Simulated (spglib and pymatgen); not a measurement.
# YSnPt2 structure problem

```cif
data_Pt4Sn2Y2
_chemical_formula_sum 'Y2 Sn2 Pt4'
_space_group_name_H-M_alt 'P63/mmc'
_space_group_IT_number 194
_space_group_name_Hall '-P 6c 2c'
_cell_length_a 4.52767
_cell_length_b 4.52767
_cell_length_c 9.10278
_cell_angle_alpha 90.000
_cell_angle_beta 90.000
_cell_angle_gamma 120.000
loop_
_atom_site_label
_atom_site_type_symbol
_atom_site_symmetry_multiplicity
_atom_site_Wyckoff_symbol
_atom_site_fract_x
_atom_site_fract_y
_atom_site_fract_z
_atom_site_occupancy
Y1 Y 2 c 0.33333 0.66667 0.25000 1
Sn1 Sn 2 a 0.00000 0.00000 0.00000 1
Pt1 Pt 4 f 0.66667 0.33333 0.08822 1
```

Problem. Which lines does a powder of this crystal give with Fe Kα radiation (λ = 1.93735 Å)?

Solution. Simulated powder pattern, Fe Kα, λ = 1.93735 Å (kinematic, ideal powder, no thermal factors, no anomalous dispersion; the 30 strongest lines at most, above 1 %, up to 2θ = 90°):

| 2θ (°) | I/Imax (%) | hkl |
|---|---|---|
| 24.58 | 21 | (0002) |
| 28.61 | 16 | (1 0 -1 0) |
| 31.21 | 17 | (1 0 -1 1) |
| 38.06 | 6.4 | (1 0 -1 2) |
| 47.62 | 100 | (1 0 -1 3) |
| 50.67 | 88 | (1 1 -2 0) |
| 57.10 | 14 | (1 1 -2 2) |
| 58.96 | 12 | (1 0 -1 4) |
| 59.22 | 2.4 | (2 0 -2 0) |
| 60.72 | 3.0 | (2 0 -2 1) |
| 65.09 | 1.3 | (2 0 -2 2) |
| 72.07 | 31 | (2 0 -2 3) |
| 79.36 | 3.1 | (0006) |
| 81.41 | 4.9 | (2 0 -2 4) |
| 81.63 | 2.1 | (2 1 -3 0) |
| 82.94 | 2.8 | (2 1 -3 1) |
| 86.41 | 15 | (1 0 -1 6) |
| 86.85 | 1.2 | (2 1 -3 2) |

Coordinates from mp-1078547 of the Materials Project (computed, not measured). Analysis: spglib and pymatgen, 0.01 Å.
